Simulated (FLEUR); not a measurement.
## YbRh: parallel and opposed starts

Aim: find out whether YbRh carries moments, and which collinear order costs least.

Method: PBE with U = 6.7 eV, J = 0.7 eV on Yb f; all-electron FLAPW, Dirac cores, scalar-relativistic bands, in FLEUR MaX-R8.1.

## (1) The structure

The structure is cubic, space group Pm-3m (No. 221). The conventional cell has a = 3.321 Å, b = 3.321 Å, c = 3.321 Å, α = 90.00°, β = 90.00°, γ = 90.00°. Nearest to Yb lie 8 Rh at 2.88 Å. Rh has 8 Yb at 2.88 Å nearest. Farther neighbours are not listed.

Coordinates:

```
Yb Rh
1.0
     3.32075    0.00000    0.00000
     0.00000    3.32075    0.00000
     0.00000    0.00000    3.32075
Yb Rh
1 1
Direct
  0.50000 0.50000 0.50000
  0.00000 0.00000 0.00000
```

The cell comes from a database of computed structures and need not be the stable phase.

## (2) Start 1: ferro +

The parallel start is the test of whether parallel moments hold. A Hubbard U acts on the open shell, since semilocal functionals spread its electrons too much.

The file n_mmp_mat seeds the f occupations with whole cubic orbitals by Hund's first rule, so that the U acts from the first pass. inpgen writes inp.xml from crystal.txt; cutoffs, mixing, functional, smearing and local orbitals are then set in the file. The k list default-1 (kpts.xml, not shown) is a Γ-centred 8×8×8 mesh; where the ranks do not divide the number of points, some are split in two of half the weight.

inp.xml

```
<?xml version="1.0" encoding="UTF-8" standalone="no"?>
<fleurInput fleurInputVersion="0.39">
   <comment>
      YbRh
   </comment>
   <calculationSetup>
      <cutoffs Kmax="3.6" Gmax="10.8" GmaxXC="10.8" numbands="0"/>
      <scfLoop itmax="130" minDistance="0.0001" maxIterBroyd="15" imix="Anderson" alpha="0.05" precondParam="0.0" spinf="2.0" sdNocoIR="T"/>
      <coreElectrons ctail="T" frcor="F" kcrel="0" coretail_lmax="0"/>
      <xcFunctional name="pbe" relativisticCorrections="F"/>
      <magnetism jspins="2"/>
      <soc l_soc="F" theta="0.0" phi="0.0" spav="F"/>
      <expertModes spex="0" secvar="F"/>
      <geometryOptimization l_f="F" forcealpha="1.0" forcemix="BFGS" epsdisp="0.00001" epsforce="0.00001"/>
      <ldaU l_linMix="F" mixParam="0.05" spinf="1.0"/>
   </calculationSetup>
   <cell>
      <bzIntegration valenceElectrons="39.0" mode="hist" fermiSmearingEnergy="0.00183747">
         <kPointListSelection listName="default-1"/>
         <xi:include xmlns:xi="http://www.w3.org/2001/XInclude" href="kpts.xml"> </xi:include>
      </bzIntegration>
      <xi:include xmlns:xi="http://www.w3.org/2001/XInclude" href="sym.xml"> </xi:include>
      <bulkLattice scale="1.0">
         <bravaisMatrix>
            <row-1>    6.2753155871699482     0.0000000000000000     0.0000000000000000</row-1>
            <row-2>    0.0000000000000000     6.2753155871699482     0.0000000000000000</row-2>
            <row-3>    0.0000000000000000     0.0000000000000000     6.2753155871699482</row-3>
         </bravaisMatrix>
      </bulkLattice>
   </cell>
   <atomSpecies>
      <species name="Ytterbium 1.001" element="Yb" atomicNumber="70">
         <mtSphere radius="2.65" gridPoints="877" logIncrement="0.015"/>
         <atomicCutoffs lmax="10" lnonsphr="8"/>
         <electronConfig flipSpins="F">
            <coreConfig>(1s1/2) (2s1/2) (2p1/2) (2p3/2) (3s1/2) (3p1/2) (3p3/2) (4s1/2) (3d3/2) (3d5/2) (4p1/2) (4p3/2) (4d3/2) (4d5/2)</coreConfig>
            <valenceConfig>(5s1/2) (5p1/2) (5p3/2) (6s1/2) (4f5/2) (4f7/2)</valenceConfig>
         </electronConfig>
         <energyParameters s="6" p="6" d="5" f="4"/>
         <ldaU l="3" U="6.7" J="0.7" l_amf="F"/>
         <lo type="SCLO" l="0" n="5" eDeriv="0"/>
         <lo type="SCLO" l="1" n="5" eDeriv="0"/>
      </species>
      <species name="Rhodium (Rh)" element="Rh" atomicNumber="45">
         <mtSphere radius="2.65" gridPoints="877" logIncrement="0.015"/>
         <atomicCutoffs lmax="10" lnonsphr="8"/>
         <electronConfig flipSpins="F">
            <coreConfig>(1s1/2) (2s1/2) (2p1/2) (2p3/2) (3s1/2) (3p1/2) (3p3/2) (4s1/2) (3d3/2) (3d5/2)</coreConfig>
            <valenceConfig>(4p1/2) (4p3/2) (5s1/2) (4d3/2) (4d5/2)</valenceConfig>
            <stateOccupation state="(5s1/2)" spinUp="0.500000" spinDown="0.500000"/>
            <stateOccupation state="(4d3/2)" spinUp="1.600000" spinDown="1.600000"/>
            <stateOccupation state="(4d5/2)" spinUp="2.400000" spinDown="2.400000"/>
         </electronConfig>
         <energyParameters s="5" p="5" d="4" f="4"/>
         <lo type="SCLO" l="1" n="4" eDeriv="0"/>
      </species>
   </atomSpecies>
   <atomGroups>
      <atomGroup species="Ytterbium 1.001">
         <relPos label="                   1">1.000/2.000 1.000/2.000 1.000/2.000</relPos>
         <force calculate="T" relaxXYZ="TTT"/>
      </atomGroup>
      <atomGroup species="Rhodium (Rh)">
         <relPos label="                   2">.0000000000 .0000000000 .0000000000</relPos>
         <force calculate="T" relaxXYZ="TTT"/>
      </atomGroup>
   </atomGroups>
   <output dos="F" band="F" slice="F">
      <bandDOS minEnergy="-.5*Htr" maxEnergy="0.5*Htr" sigma="0.015" storeEVData="T"/>
      <plotting iplot="0" polar="F">
         <plot TwoD="T" vec1="  1.0  0.0  0.0" vec2="  0.0  1.0  0.0" vec3="  0.0  0.0  1.0" zero="  0.0  0.0  0.0" file="plot"/>
      </plotting>
      <moessbauerParams electricFieldGradient="F" isomerShift="F" coreHyperfine="F" valenceHyperfine="F"/>
   </output>
</fleurInput>
```

crystal.txt

```
YbRh
&input film=F cartesian=F /
3.32075400000  0.00000000000  0.00000000000
0.00000000000  3.32075400000  0.00000000000
0.00000000000  0.00000000000  3.32075400000
1.8897261246
1.0 1.0 1.0

2
70 0.50000000000  0.50000000000  0.50000000000 : 1.001
45 0.00000000000  0.00000000000  0.00000000000

&kpt div1=8 div2=8 div3=8 gamma=T /
```

On the command line:

```bash
> OMP_NUM_THREADS=1 inpgen -f crystal.txt > inpgen.log  # inp.xml is then edited as shown
> OMP_NUM_THREADS=1 mpirun -n 4 fleur_MPI > fleur.log
```

Output:

```text
Welcome to FLEUR        (www.flapw.de)
      MaX-Release 8.1          (www.max-centre.eu)

 ========== k-point set info ==========
 Selected k-point list: default-1
 k-point list type: mesh
 0 x 0 x 0
 Number of k points: 36

 ------------Calculation Setup---------------------------
 Number of MPI-tasks      :            4
 Number of PE/node        :            4
 Number of OMP-threads    :            1
 k-points in parallel     :            4
 pe's per k-point         :            1
 No of k-point loops      :            9
 Eigenvalue solver        :       lapack
 Number of basis functions:          220
 Approximate size of matrices (H+S) per k-point:         0.001 GB
 --------------------------------------------------------
 Iteration:     1   Distance:      58.04252885 me/bohr^3
 Iteration:     2   Distance:      47.21053093 me/bohr^3
 Iteration:     3   Distance:      42.33866748 me/bohr^3
 Iteration:     4   Distance:      68.36726087 me/bohr^3
 Iteration:     5   Distance:      55.96024499 me/bohr^3
 Iteration:     6   Distance:      70.07259867 me/bohr^3
 Iteration:     7   Distance:      40.70409344 me/bohr^3
 Iteration:     8   Distance:      26.87813955 me/bohr^3
 Iteration:     9   Distance:       8.40074526 me/bohr^3
 Iteration:    10   Distance:       7.03245908 me/bohr^3
[... 19 iterations left out ...]
 Iteration:    30   Distance:       0.04119085 me/bohr^3
 Iteration:    31   Distance:       0.01745850 me/bohr^3
 Iteration:    32   Distance:       0.01216459 me/bohr^3
 Iteration:    33   Distance:       0.00455201 me/bohr^3
 Iteration:    34   Distance:       0.00376707 me/bohr^3
 Iteration:    35   Distance:       0.00238585 me/bohr^3
 Iteration:    36   Distance:       0.00031561 me/bohr^3
 Iteration:    37   Distance:       0.00128044 me/bohr^3
 Iteration:    38   Distance:       0.00015087 me/bohr^3
 Iteration:    39   Distance:       0.00003068 me/bohr^3

 ********************************************************************
 Run finished successfully
 Stop message:
   all done
 ********************************************************************

--- out.xml (last complete iteration) ---
<iteration numberForCurrentRun="   39" overallNumber="   39">
         [... left out ...]
         <bandgap value="0.0218435006" units="eV"/>
         <sumValenceSingleParticleEnergies value="-6.5374573665" units="Htr"/>
         <FermiEnergy value="0.3786053109" units="Htr"/>
         <valenceDensity>
            <mtCharges spin="1">
               <mtCharge atomType="1" total="11.4002487" s="1.1274773" p="3.0031452" d="0.3017454" f="6.9615197"/>
               <mtCharge atomType="2" total="7.1825513" s="0.2447201" p="3.1192062" d="3.8036132" f="0.0110820"/>
            </mtCharges>
            <mtCharges spin="2">
               <mtCharge atomType="1" total="10.9624206" s="1.1271606" p="3.0012019" d="0.2999927" f="6.5277235"/>
               <mtCharge atomType="2" total="7.1609727" s="0.2477769" p="3.1183388" d="3.7798292" f="0.0110621"/>
            </mtCharges>
            <spinDependentCharge spin="1" total="19.7295102" interstitial="1.1467101" mtSpheres="18.5828000"/>
            <spinDependentCharge spin="2" total="19.2704898" interstitial="1.1470965" mtSpheres="18.1233934"/>
            <totalCharge value="39.0000000000"/>
         </valenceDensity>
         [... left out ...]
         <allElectronCharges>
            <spinDependentCharge spin="1" total="57.7295102" interstitial="1.1471576" mtSpheres="56.5823525"/>
            <spinDependentCharge spin="2" total="57.2704898" interstitial="1.1475443" mtSpheres="56.1229455"/>
            <totalCharge value="114.9999999753"/>
         </allElectronCharges>
         <magneticMomentsInMTSpheres units="muBohr">
            <globalMagMoment atomType="1" vec="0.00000   0.00000   0.43783"/>
            <localMagMoment atomType="1" vec="0.00000   0.00000   0.43783"/>
            <globalMagMoment atomType="2" vec="0.00000   0.00000   0.02158"/>
            <localMagMoment atomType="2" vec="0.00000   0.00000   0.02158"/>
         </magneticMomentsInMTSpheres>
         <moessbauerParams unitsHFF="kG" unitsIS="e/bohr^3" unitsEFG="Htr/bohr^2">
         </moessbauerParams>
         <totalEnergy value="   -18861.1967441777" units="Htr">
            <sumOfEigenvalues value="   -11451.3675606536">
               <coreElectrons value="-11444.8301032871"/>
               <valenceElectrons value="-6.5374573665"/>
            </sumOfEigenvalues>
            <densityCoulombPotentialIntegral value="-31511.7235801208"/>
            <densityEffectivePotentialIntegral value="-32078.5031254949"/>
            <chargeDenXCDenIntegral value="-433.7391251252"/>
            <FockExchangeEnergyValence value="0.0000000000"/>
            <FockExchangeEnergyCore value="0.0000000000"/>
            <atomTypeDependentContributions atomType="1">
               <electronNucleiInteractionDifferentMTs value="17462.9887352601"/>
               <MadelungTerm value="-32.8972480302"/>
            </atomTypeDependentContributions>
            <atomTypeDependentContributions atomType="2">
               <electronNucleiInteractionDifferentMTs value="5790.0331574826"/>
               <MadelungTerm value="-14.2639854304"/>
            </atomTypeDependentContributions>
            <dftUCorrection value="-1.4517323698"/>
            <tkbTimesEntropy value="0.0008815330"/>
            <freeEnergy value="-18861.1976257107"/>
            <extrapolationTo0K value="-18861.1971849442"/>
         </totalEnergy>
         <ldaUDensityMatrix>
            <densityMatrixFor spin="1" atomType="1" uIndex="1" l="3" U="6.70000000" J="0.70000000">
               (+0.99379,+0.00000) (+0.00000,+0.00000) (+0.00000,+0.00000) (+0.00000,+0.00000) (-0.00149,+0.00000) (+0.00000,+0.00000) (+0.00000,+0.00000)
               (+0.00000,+0.00000) (+0.99610,+0.00000) (+0.00000,+0.00000) (+0.00000,+0.00000) (+0.00000,+0.00000) (-0.00039,+0.00000) (+0.00000,+0.00000)
               (+0.00000,+0.00000) (+0.00000,+0.00000) (+0.99456,+0.00000) (+0.00000,+0.00000) (+0.00000,+0.00000) (+0.00000,+0.00000) (-0.00149,+0.00000)
               (+0.00000,+0.00000) (+0.00000,+0.00000) (+0.00000,+0.00000) (+0.99263,+0.00000) (+0.00000,+0.00000) (+0.00000,+0.00000) (+0.00000,+0.00000)
               (-0.00149,+0.00000) (+0.00000,+0.00000) (+0.00000,+0.00000) (+0.00000,+0.00000) (+0.99456,+0.00000) (+0.00000,+0.00000) (+0.00000,+0.00000)
               (+0.00000,+0.00000) (-0.00039,+0.00000) (+0.00000,+0.00000) (+0.00000,+0.00000) (+0.00000,+0.00000) (+0.99610,+0.00000) (+0.00000,+0.00000)
               (+0.00000,+0.00000) (+0.00000,+0.00000) (-0.00149,+0.00000) (+0.00000,+0.00000) (+0.00000,+0.00000) (+0.00000,+0.00000) (+0.99379,+0.00000)
            </densityMatrixFor>
            <densityMatrixFor spin="2" atomType="1" uIndex="1" l="3" U="6.70000000" J="0.70000000">
               (+0.99306,+0.00000) (+0.00000,+0.00000) (+0.00000,+0.00000) (+0.00000,+0.00000) (-0.00195,+0.00000) (+0.00000,+0.00000) (+0.00000,+0.00000)
               (+0.00000,+0.00000) (+0.78095,+0.00000) (+0.00000,+0.00000) (+0.00000,+0.00000) (+0.00000,+0.00000) (+0.21462,+0.00000) (+0.00000,+0.00000)
               (+0.00000,+0.00000) (+0.00000,+0.00000) (+0.99407,+0.00000) (+0.00000,+0.00000) (+0.00000,+0.00000) (+0.00000,+0.00000) (-0.00195,+0.00000)
               (+0.00000,+0.00000) (+0.00000,+0.00000) (+0.00000,+0.00000) (+0.99156,+0.00000) (+0.00000,+0.00000) (+0.00000,+0.00000) (+0.00000,+0.00000)
               (-0.00195,+0.00000) (+0.00000,+0.00000) (+0.00000,+0.00000) (+0.00000,+0.00000) (+0.99407,+0.00000) (+0.00000,+0.00000) (+0.00000,+0.00000)
               (+0.00000,+0.00000) (+0.21462,+0.00000) (+0.00000,+0.00000) (+0.00000,+0.00000) (+0.00000,+0.00000) (+0.78095,+0.00000) (+0.00000,+0.00000)
               (+0.00000,+0.00000) (+0.00000,+0.00000) (-0.00195,+0.00000) (+0.00000,+0.00000) (+0.00000,+0.00000) (+0.00000,+0.00000) (+0.99306,+0.00000)
            </densityMatrixFor>
         </ldaUDensityMatrix>
         <ldaUDensityMatrixConvergence>
            <distance spin="1" distance="0.000000"/>
            <distance spin="2" distance="0.000001"/>
         </ldaUDensityMatrixConvergence>
         <densityConvergence units="me/bohr^3">
            <chargeDensity spin="1" distance="0.0000093887"/>
            <chargeDensity spin="2" distance="0.0000260482"/>
            <overallChargeDensity distance="0.0000306786"/>
            <spinDensity distance="0.0000243338"/>
         </densityConvergence>
      </iteration>
```

It took 29 s on 4 MPI ranks of Intel Xeon Platinum 8488C (Sapphire Rapids), shared host; peak memory 0.27 GiB.

This step gave:

```
free energy                                                       : -513239.3337 eV
program's band gap on this mesh (in a metal only a level spacing) : 0.02184 eV
magnetization                                                     : 0.459 μB
final state                                                       : ferromagnetic
largest moment                                                    : 0.4378 μB
```

After 39 cycles the largest moment stands at 0.438 μB.

(Part 1 of 3 ends here.)

[Logs and program files are shortened in this print: banners, set-up blocks, solver, clock and traceback lines can be left out without a mark of their own.]

[Logs are printed without paths, hosts, clocks, repeated set-up lines and the standing remarks that a program may print on its own settings, such as how far it seeks lower states.]

[Hosts, paths, dates, database ids (printed as entryN), source tags and the programs' standing remarks are cut or masked in the printed files.]

[Where a cell is said to come from a database of computed structures, the database is the Materials Project.]
